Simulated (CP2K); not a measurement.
## Inner-shell spectrum of benzofuran

Where do the core excitations of benzofuran lie (O K edge), and which settings decide that?

Method: linear-response TDDFT with core-valence separation, all-electron GAPW, in CP2K 2026.2.

## 1. Starting point

Bond lengths: C1–C2 1.398 Å, C2–C3 1.399 Å, C3–C4 1.393 Å, C4–O5 1.362 Å, O5–C6 1.359 Å, C6–C7 1.376 Å, C4–C8 1.390 Å, C7–C8 1.420 Å, C1–C9 1.403 Å, C8–C9 1.406 Å, C1–H10 1.088 Å, C2–H11 1.088 Å, C3–H12 1.083 Å, C6–H13 1.081 Å. Angles: C1–C2–C3 121.1°, C1–C2–H11 119.5°, C3–C2–H11 119.3°, C2–C1–C9 121.1°, C2–C1–H10 119.5°, C9–C1–H10 119.4°, C2–C3–C4 116.5°, C2–C3–H12 122.2°, C4–C3–H12 121.3°, C3–C4–O5 125.6°, C3–C4–C8 124.1°, O5–C4–C8 110.3°, C4–O5–C6 106.9°, O5–C6–C7 110.7°.

## 2. Relaxing the start structure

The start structure is a rough guess, built from the bonding pattern.

Contents of run.inp:

```
&GLOBAL
  PROJECT mol
  RUN_TYPE GEO_OPT
  PRINT_LEVEL LOW
  PREFERRED_DIAG_LIBRARY SCALAPACK
&END GLOBAL
&MOTION
  &GEO_OPT
    OPTIMIZER BFGS
    MAX_ITER 60
    MAX_FORCE 6.0E-4
    MAX_DR 6.0E-3
    RMS_DR 3.0E-3
  &END GEO_OPT
&END MOTION
&FORCE_EVAL
  &DFT
    BASIS_SET_FILE_NAME BASIS_MOLOPT_UZH
    POTENTIAL_FILE_NAME POTENTIAL_UZH
    CHARGE 0
    &MGRID
      CUTOFF 320
      REL_CUTOFF 40
    &END MGRID
    &SCF
      EPS_SCF 1.0E-6
      MAX_SCF 60
    &END SCF
    &XC
      &XC_FUNCTIONAL PBE
      &END XC_FUNCTIONAL
    &END XC
  &END DFT
  &SUBSYS
    &CELL
      ABC 14 14 14
      PERIODIC XYZ
    &END CELL
    &TOPOLOGY
      &CENTER_COORDINATES
      &END CENTER_COORDINATES
    &END TOPOLOGY
    &COORD
      C    -1.899500   -0.769200   -0.046400
      C    -2.019000    0.609400    0.151800
      C    -0.888600    1.429600    0.230500
      C     0.346400    0.798700    0.101300
      O     1.559900    1.415700    0.148600
      C     2.500700    0.449700   -0.018200
      C     1.909000   -0.783200   -0.172700
      C     0.507600   -0.568100   -0.096600
      C    -0.640900   -1.375700   -0.173000
      H    -2.796200   -1.382800   -0.103600
      H    -3.007500    1.054100    0.246700
      H    -0.961400    2.499100    0.383600
      H     3.526000    0.791700   -0.003500
      H     2.423200   -1.721500   -0.321700
      H    -0.559800   -2.447300   -0.326700
    &END COORD
    &KIND C
      BASIS_SET TZV2P-MOLOPT-PBE-GTH-q4
      POTENTIAL GTH-PBE-q4
    &END KIND
    &KIND O
      BASIS_SET TZV2P-MOLOPT-PBE-GTH-q6
      POTENTIAL GTH-PBE-q6
    &END KIND
    &KIND H
      BASIS_SET TZV2P-MOLOPT-PBE-GTH-q1
      POTENTIAL GTH-PBE-q1
    &END KIND
  &END SUBSYS
&END FORCE_EVAL
```

The run is started by

```
$ OMP_NUM_THREADS=2 cp2k.psmp -i run.inp -o run.out
```

Numbers of over 12 decimals in the logs are rounded to 6 here.

What it wrote:

```text
 [... set-up and first SCF ...]
    18 DIIS/Diag.  0.12E-05    1.6     0.00000092       -65.0682351622 -1.24E-12
  *** SCF run converged in    18 steps ***
  Electronic density on regular grids:        -43.9999999930        0.0000000070
  Core density on regular grids:               43.9999999969       -0.0000000031
  Total charge density on r-space grids:        0.0000000039
  Total charge density g-space grids:           0.0000000039
  Overlap energy of the core charge distribution:               3.99123e-06
[...]
Total charge density on r-space grids:        0.0000000175
  Total charge density g-space grids:           0.0000000175
  Overlap energy of the core charge distribution:               3.79522e-06
  Self energy of the core charge distribution:               -156.633220
  Core Hamiltonian energy:                                     48.130074
  Hartree energy:                                              62.973183
  Exchange-correlation energy:                                -19.540432
  Total energy:                                               -65.070392
 ENERGY| Total FORCE_EVAL ( QS ) energy [hartree]            -65.070392
```

The job ended after 3.9 min (2 threads of Arm Neoverse V2, shared host; peak memory 1.6 GiB).

The optimisation converged. Bond lengths (Å): C1–C2 1.409, C1–C9 1.395, C2–C3 1.397, C3–C4 1.391, C4–O5 1.380, C4–C8 1.411, O5–C6 1.385, C6–C7 1.361, C7–C8 1.443, C8–C9 1.406, C–H 1.084 to 1.090.

## 3. O K edge, PBEh(45%), aug-cc-pVDZ

One atom of each bonding pattern is excited: O5 (bonded to 2 C).

Contents of run.inp:

```
&GLOBAL
  PROJECT mol
  RUN_TYPE ENERGY
  PRINT_LEVEL LOW
  PREFERRED_DIAG_LIBRARY SCALAPACK
&END GLOBAL
&FORCE_EVAL
  &DFT
    BASIS_SET_FILE_NAME EMSL_BASIS_SETS
    POTENTIAL_FILE_NAME POTENTIAL
    AUTO_BASIS RI_XAS MEDIUM
    CHARGE 0
    &MGRID
      CUTOFF 300
      REL_CUTOFF 50
      NGRIDS 5
    &END MGRID
    &QS
      METHOD GAPW
    &END QS
    &POISSON
      PERIODIC NONE
      PSOLVER WAVELET
    &END POISSON
    &SCF
      SCF_GUESS ATOMIC
      EPS_SCF 1.0E-07
      MAX_SCF 60
    &END SCF
    &XC
      &XC_FUNCTIONAL
        &HYB_GGA_XC_PBEH
          _BETA 0.45
        &END HYB_GGA_XC_PBEH
      &END XC_FUNCTIONAL
      &HF
        FRACTION 0.45
        &MEMORY
          MAX_MEMORY 6000
        &END MEMORY
      &END HF
    &END XC
    &XAS_TDP
      &DONOR_STATES
        DEFINE_EXCITED BY_INDEX
        ATOM_LIST 5
        STATE_TYPES 1s
        N_SEARCH 9
        LOCALIZE
      &END DONOR_STATES
      TAMM_DANCOFF T
      N_EXCITED 30
      GRID O 150 200
      &KERNEL
        RI_REGION 3
        &XC_FUNCTIONAL
          &HYB_GGA_XC_PBEH
            _BETA 0.45
          &END HYB_GGA_XC_PBEH
        &END XC_FUNCTIONAL
        &EXACT_EXCHANGE
          FRACTION 0.45
        &END EXACT_EXCHANGE
      &END KERNEL
    &END XAS_TDP
    &LOCALIZE
    &END LOCALIZE
  &END DFT
  &SUBSYS
    &CELL
      ABC 15 15 15
      PERIODIC NONE
    &END CELL
    &TOPOLOGY
      &CENTER_COORDINATES
      &END CENTER_COORDINATES
    &END TOPOLOGY
    &COORD
      C    -1.898458   -0.768018   -0.038413
      C    -2.019461    0.622146    0.157009
      C    -0.893153    1.445771    0.225621
      C     0.339096    0.815459    0.090687
      O     1.570489    1.436767    0.126694
      C     2.504266    0.426706   -0.034901
      C     1.922143   -0.795492   -0.172145
      C     0.498671   -0.573918   -0.096727
      C    -0.651400   -1.379596   -0.164623
      H    -2.801429   -1.376086   -0.089584
      H    -3.009665    1.065026    0.260520
      H    -0.969168    2.520800    0.379055
      H     3.537419    0.754780   -0.027697
      H     2.442656   -1.737737   -0.304706
      H    -0.572005   -2.456608   -0.310791
    &END COORD
    &KIND C
      BASIS_SET aug-cc-pVDZ
      POTENTIAL ALL
    &END KIND
    &KIND O
      BASIS_SET aug-cc-pVDZ
      POTENTIAL ALL
    &END KIND
    &KIND H
      BASIS_SET aug-cc-pVDZ
      POTENTIAL ALL
    &END KIND
  &END SUBSYS
&END FORCE_EVAL
```

What it wrote:

```text
[banner, memory and clock lines left out]
 [... set-up lines ...]
 [... banner ...]
 TOTAL NUMBERS AND MAXIMUM NUMBERS
  Total number of            - Atomic kinds:                                   3
                             - Atoms:                                         15
                             - Shell sets:                                   102
                             - Shells:                                       111
                             - Primitive Cartesian functions:                195
                             - Cartesian basis functions:                    279
                             - Spherical basis functions:                    261
  Maximum angular momentum of the orbital basis functions:                     2
 SCF PARAMETERS         Density guess:                                    ATOMIC
                        max_scf:                                              60
                        max_scf_history:                                       0
                        max_diis:                                              4
                        eps_scf:                                        1.00E-07
                        eps_scf_history:                                0.00E+00
                        eps_diis:                                       1.00E-01
                        eps_eigval:                                     1.00E-05
                        level_shift [a.u.]:                             0.000000
                        Mixing method:                           DIRECT_P_MIXING
                        No outer SCF
 Extrapolation method: initial_guess
 Number of electrons:                                                         62
 Number of occupied orbitals:                                                 31
 Number of molecular orbitals:                                                31
 Number of orbital functions:                                                261
 Number of independent orbital functions:                                    261
 SCF WAVEFUNCTION OPTIMIZATION
  Step     Update method      Time    Convergence         Total energy    Change
     1 P_Mix/Diag. 0.40E+00   33.8     6.03358195      -386.3925612861 -3.86E+02
     2 P_Mix/Diag. 0.40E+00    5.7     3.48406563      -384.8185841436  1.57E+00
     3 P_Mix/Diag. 0.40E+00    5.8     2.06745804      -384.0857268255  7.33E-01
     4 P_Mix/Diag. 0.40E+00    5.7     1.23082837      -383.7262111001  3.60E-01
     5 P_Mix/Diag. 0.40E+00    5.7     0.73366547      -383.5402916887  1.86E-01
     6 P_Mix/Diag. 0.40E+00    5.7     0.43658262      -383.4397838186  1.01E-01
     7 P_Mix/Diag. 0.40E+00    5.6     0.25897151      -383.3835833287  5.62E-02
     8 P_Mix/Diag. 0.40E+00    5.6     0.15297187      -383.3513946895  3.22E-02
     9 P_Mix/Diag. 0.40E+00    5.6     0.08990627      -383.3326561631  1.87E-02
    10 DIIS/Diag.  0.80E-03    5.6     0.05312738      -383.3216300339  1.10E-02
    11 DIIS/Diag.  0.30E-04    5.6     0.00011512      -383.3054270071  1.62E-02
    12 DIIS/Diag.  0.23E-04    5.6     0.00020217      -383.3054270157 -8.59E-09
    13 DIIS/Diag.  0.17E-04    5.7     0.00008614      -383.3054270189 -3.18E-09
    14 DIIS/Diag.  0.18E-05    5.7     0.00000514      -383.3054270196 -6.97E-10
    15 DIIS/Diag.  0.67E-06    5.8     0.00000407      -383.3054270196 -2.04E-11
    16 DIIS/Diag.  0.54E-06    5.8     0.00000231      -383.3054270196 -3.18E-12
    17 DIIS/Diag.  0.29E-06    5.8     0.00000046      -383.3054270196 -3.98E-13
    18 DIIS/Diag.  0.74E-07    5.8     0.00000007      -383.3054270196 -3.41E-13
  *** SCF run converged in    18 steps ***
  Electronic density on regular grids:        -45.2530758826       16.7469241174
  Core density on regular grids:               62.0000000000       -0.0000000000
  Hard and soft densities (Lebedev):         -377.3024817564     -360.5555570843
  Total Rho_soft + Rho1_hard - Rho1_soft      -62.0000005547
  Total charge density (r-space):              -0.0000005547
  Total Rho_soft + Rho0_soft (g-space):        -0.0000006492
  Overlap energy of the core charge distribution:               1.52531e-05
  Self energy of the core charge distribution:               -314.274937
  Core Hamiltonian energy:                                    -62.412438
  Hartree energy:                                             119.846219
  Exchange-correlation energy:                                -12.021124
  Hartree-Fock Exchange energy:                               -23.310464
  GAPW| Exc from hard and soft atomic rho1:                   -18.466854
  GAPW| local Eh = 1 center integrals:                        -72.665844
  Total energy:                                              -383.305427
  !===========================================================================!
  !                              XAS TDP                                      !
  !    Starting TDDFPT driven X-rays absorption spectroscopy calculations     !
  !===========================================================================!
  # Create and initialize the XAS_TDP environment
 LOCALIZE| The spread relative to a set of orbitals is computed
 LOCALIZE| Orbitals to be localized: Those with index between          1 and        9
 LOCALIZE| Spread defined by the Berry phase operator
 LOCALIZE| Optimal unitary transformation generated by Jacobi algorithm
  XAS_TDP| Reference calculation: Restricted Closed-Shell Kohn-Sham
  XAS_TDP| Tamm-Dancoff Approximation (TDA): On
  XAS_TDP| Transition Dipole Representation: VELOCITY
  XAS_TDP| EPS_PGF_XAS: 1.0E-05 (= EPS_PGF_ORB)
  XAS_TDP| EPS_FILTER: 1.0E-10
  XAS_TDP| Radial Grid(s) Info: Kind,  na,  nr
                                   O, 150, 200
  XAS_TDP| RI Region's Radius:  3.00 Ang
  XAS_TDP| XC Kernel Functional(s) used for the kernel:
 [... set-up lines ...]
  XAS_TDP| Exact Exchange Kernel: Yes
  EXACT_EXCHANGE| Scale: 0.450
  EXACT_EXCHANGE| Potential : Coulomb
  EXACT_EXCHANGE| EPS_SCREENING: 1.0E-08
  XAS_TDP| Overlap matrix occupation:  1.00
  # Localizing core orbitals for better identification
    Spread Functional     sum_in -w_i ln(|z_in|^2)    sum_in w_i(1-|z_in|^2)
                          sum_in w_i(1-|z_in|^2)/n
    Initial Spread (Berry) :                 5.9574393741        5.7211378698
                                             0.6356819855
    Localization by iterative Jacobi rotation
    Localization  for spin   1 converged in      3 iterations
    Spread Functional     sum_in -w_i ln(|z_in|^2)    sum_in w_i(1-|z_in|^2)
                          sum_in w_i(1-|z_in|^2)/n
    Total Spread (Berry) :                   0.8411345990        0.8404764804
                                             0.0933862756
  # Diagonalize localized MOs wrt the KS matrix in the subspace of each excited
    atom for better donor state identification.
  # Assign the relevant subset of the    9  lowest energy MOs to excited atoms
                    Associated    Associated        Distance to   MO spread (Ang^2)
  Spin  MO index    atom index     atom kind    MO center (Ang)   -w_i ln(|z_ij|^2)
     1         1             5             O          1.168E-04           1.498E-02
  # Integrating the xc kernel on the atomic grids ...
      Excited atom, natoms in RI_REGION:
                 5                    8
  # Computing the RI 3-center Coulomb integrals ...
  # Computing the RI 3-center Exchange integrals for batch    1(/   1) of 1 atoms of kind: O
  # Start of calculations for donor state of type 1s for atom   5 of kind O
    The following localized MO(s) have been associated with the donor state(s)
    based on the overlap with the components of a minimal STO basis:
                                             Spin   MO index     overlap(sum)
                                                1          1          0.99448
    The next best overlap for spin 1 is 0.00000 for MO with index    1
    Mulliken population analysis retricted to the associated MO(s) yields:
                                                  Spin  MO index     charge
                                                     1         1      0.994
    Calculations done:
    First singlet XAS excitation energy (eV):                530.978495
  !===========================================================================!
  !     End of TDDFPT driven X-rays absorption spectroscopy calculations      !
  !===========================================================================!
 ENERGY| Total FORCE_EVAL ( QS ) energy [hartree]           -383.305427
```

It took 2.3 min on 2 threads; peak memory 3.9 GiB; 4.2 min of CPU time.

261 basis functions. The leading line of an atom is its first one with 35 % of the strongest within 2.5 eV of its lowest line over the strength cut. The first lines with a strength over 0.0015, states within 0.01 eV together:

| atom | energy (eV) | states | strength, one atom |
| --- | --- | --- | --- |
| O5 (bonded to 2 C) | 530.98 | 1 | 0.0222 |
|  | 532.74 | 1 | 0.0020 |
|  | 533.86 | 1 | 0.0114 |
|  | 534.02 | 1 | 0.0105 |
|  | 534.18 | 1 | 0.0026 |
|  | 534.50 | 1 | 0.0256 |
|  | 534.96 | 1 | 0.0052 |

On this uncorrected scale the thresholds (GW2X ionisation energy less its shift, from the run below) lie at O5 534.9 eV; lines above them are discretised continuum.

Broadened with Gaussians of full width 0.5 eV, alike atoms added (oscillator strength per eV; rows of zeros left out):

| E (eV) | sum |
| --- | --- |
| 530.50 | 0.003 |
| 530.75 | 0.023 |
| 531.00 | 0.041 |
| 531.25 | 0.018 |
| 531.50 | 0.002 |
| 532.50 | 0.002 |
| 532.75 | 0.004 |
| 533.00 | 0.002 |
| 533.25 | 0.001 |
| 533.50 | 0.007 |
| 533.75 | 0.028 |
| 534.00 | 0.043 |
| 534.25 | 0.044 |
| 534.50 | 0.054 |
| 534.75 | 0.034 |
| 535.00 | 0.019 |
| 535.25 | 0.021 |
| 535.50 | 0.020 |
| 535.75 | 0.020 |
| 536.00 | 0.015 |
| 536.25 | 0.006 |
| 536.50 | 0.007 |
| 536.75 | 0.010 |
| 537.00 | 0.009 |
| 537.25 | 0.005 |
| 537.50 | 0.003 |
| 537.75 | 0.003 |

## 4. GW2X correction, O K edge

Changed: GW2X switched on. The orbitals of the earlier run with this functional and basis are copied in, so most of the SCF is skipped.

Edit run.inp of step 3 so:

```diff
@@ -25,3 +25,3 @@
     &SCF
-      SCF_GUESS ATOMIC
+      SCF_GUESS RESTART
       EPS_SCF 1.0E-07
@@ -64,2 +64,4 @@
       &END KERNEL
+      &GW2X
+      &END GW2X
     &END XAS_TDP
```

What it wrote:

```text
 [... SCF ...]
 Total energy:                                              -383.305427
 [...]
  # Start of calculations for donor state of type 1s for atom   5 of kind O
    The following localized MO(s) have been associated with the donor state(s)
    based on the overlap with the components of a minimal STO basis:
                                             Spin   MO index     overlap(sum)
                                                1          1          0.99448
    The next best overlap for spin 1 is 0.00000 for MO with index    1
    Mulliken population analysis retricted to the associated MO(s) yields:
                                                  Spin  MO index     charge
                                                     1         1      0.994
    - GW2X correction for donor MO with spin  1 and MO index    1:
                             iteration                convergence (eV)
                                     1                       16.649756
                                     2                        5.279702
                                     3                        0.167829
                                     4                        0.000135
      Final GW2X shift for this donor MO (eV):   4.411984
    Calculations done:
    First singlet XAS excitation energy (eV):                535.390477
    Ionization potentials for XPS (GW2X):                    539.321273
  !===========================================================================!
  !     End of TDDFPT driven X-rays absorption spectroscopy calculations      !
  !===========================================================================!
 ENERGY| Total FORCE_EVAL ( QS ) energy [hartree]           -381.308015
```

It took 52 s on 2 threads; peak memory 4.1 GiB.

The closing ENERGY line (-381.308 Ha) differs from the SCF total energy (-383.305 Ha); it is printed after the GW2X step and isn't used here.

Against PBEh(45%) in aug-cc-pVDZ, the leading line moves by +4.41 eV, to 535.39 eV.

| atom | GW2X shift (eV) | core ionisation energy (eV) | leading line (eV) | term value (eV) |
| --- | --- | --- | --- | --- |
| O5 | 4.41 | 539.32 | 535.39 | 3.93 |

## 5. Another functional, O K edge

Changed: functional from PBEh(45%) to BHandHLYP.

Edit run.inp of step 3 so:

```diff
@@ -31,8 +31,7 @@
       &XC_FUNCTIONAL
-        &HYB_GGA_XC_PBEH
-          _BETA 0.45
-        &END HYB_GGA_XC_PBEH
+        &HYB_GGA_XC_BHANDHLYP
+        &END HYB_GGA_XC_BHANDHLYP
       &END XC_FUNCTIONAL
       &HF
-        FRACTION 0.45
+        FRACTION 0.5
         &MEMORY
@@ -56,8 +55,7 @@
         &XC_FUNCTIONAL
-          &HYB_GGA_XC_PBEH
-            _BETA 0.45
-          &END HYB_GGA_XC_PBEH
+          &HYB_GGA_XC_BHANDHLYP
+          &END HYB_GGA_XC_BHANDHLYP
         &END XC_FUNCTIONAL
         &EXACT_EXCHANGE
-          FRACTION 0.45
+          FRACTION 0.5
         &END EXACT_EXCHANGE
```

What it wrote:

```text
 [... SCF ...]
 Total energy:                                              -383.487739
 [...]
  # Start of calculations for donor state of type 1s for atom   5 of kind O
    The following localized MO(s) have been associated with the donor state(s)
    based on the overlap with the components of a minimal STO basis:
                                             Spin   MO index     overlap(sum)
                                                1          1          0.99452
    The next best overlap for spin 1 is 0.00000 for MO with index    1
    Mulliken population analysis retricted to the associated MO(s) yields:
                                                  Spin  MO index     charge
                                                     1         1      0.995
    Calculations done:
    First singlet XAS excitation energy (eV):                533.623111
  !===========================================================================!
  !     End of TDDFPT driven X-rays absorption spectroscopy calculations      !
  !===========================================================================!
 ENERGY| Total FORCE_EVAL ( QS ) energy [hartree]           -383.487739
```

Run time: 2.5 min. Hardware: 2 threads; peak memory 3.9 GiB.

Against PBEh(45%) in aug-cc-pVDZ, the leading line moves by +2.64 eV, to 533.62 eV. The next line of O5 over the strength cut lies 1.93 eV higher, against 1.76.

[end of part 1 of 2]

[Banner, clock and machine lines of the logs are left out without a mark of their own.]

[Logs are printed without paths, hosts, clocks, repeated set-up lines and the standing remarks that a program may print on its own settings, such as how far it seeks lower states.]

[Hosts, paths, dates, database ids (printed as entryN), source tags and the programs' standing remarks are cut or masked in the printed files.]
